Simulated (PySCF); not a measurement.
Gas-phase reaction: BF + F → BF2

Energies from PySCF (xtb for GFN2), thermal terms from the rigid-rotor harmonic-oscillator model, ideal gas at 1 bar. 'Table' is the NASA 1993 thermochemical table (part measured, part estimated). After a fit of one offset per element over all species, the range-separated, M06-2X, PBE0/def2-QZVP and CCSD(T)/def2-TZVPP enthalpies, where run, lie to one side of the table for BF2 (+92 kJ/mol): a fault of the table's entry, another state or a shared error of the levels is possible; this was not checked at source. † marks an energy on the PBE0/def2-TZVP geometry and frequencies; other levels use their own. CCSD(T) freezes the core. 6-31G* has spherical d functions here. Open shells (unrestricted): F (multiplicity 2, electronic degeneracy 6), BF2 (multiplicity 2); the rest are closed-shell singlets. GFN2 has no spin-polarisation term. Spin-orbit splitting is ignored; it lowers the true energy and changes the entropy of F. B3LYP is the form with VWN-RPA correlation. For this reaction the table lies outside the span of B3LYP, CCSD(T), M06-2X, MP2, PBE0, r2SCAN, ωB97M-V, ωB97X-V in their largest bases here; which side is off was not settled. CCSD(T) isn't extrapolated to the basis-set limit; its ΔH°(298 K) is -447.1 kJ in def2-SVP and -454.3 kJ in def2-TZVPP. The harmonic model lacks anharmonicity and excited electronic states, which grow with temperature; levels with a mode under 35 cm⁻¹ are left out. The table's entry may be an old estimate for BF, BF2 (not checked at source).

ΔH° and ΔS° at 298 K: table -553 kJ, -112 J/K; B3LYP/6-31G* -487 kJ, -114 J/K; B3LYP/def2-TZVP† -479 kJ, -114 J/K; CCSD(T)/def2-SVP† -447 kJ, -114 J/K; GFN2-xTB -463 kJ, -113 J/K; PBE/def2-SVP -529 kJ, -114 J/K.

Task: With the heat capacities included, give log10 K at 500, 600, 1200, 1600, 2500 K for each.

Result: 
```
T (K)  table  B3LYP/6-31G*  B3LYP/def2-TZVP†  CCSD(T)/def2-SVP†  GFN2-xTB  PBE/def2-SVP
-----  -----  ------------  ----------------  -----------------  --------  ------------
500     51.9          44.9              44.0               40.7      42.4          49.3
600     42.2          36.4              35.6               32.9      34.3          40.0
1200    18.0          15.0              14.6               13.3      14.1          16.9
1600    11.9           9.7               9.4                8.4       9.0          11.0
2500     5.4           3.9               3.7                3.0       3.5           4.8
```
Ten kJ in ΔG° is worth 1.04 decades in K at 500 K and 0.21 at 2500 K. Holding ΔH° and ΔS° at their 298 K values would give 5.7 (table), 4.2 (B3LYP/6-31G*), 4.0 (B3LYP/def2-TZVP†) at 2500 K.
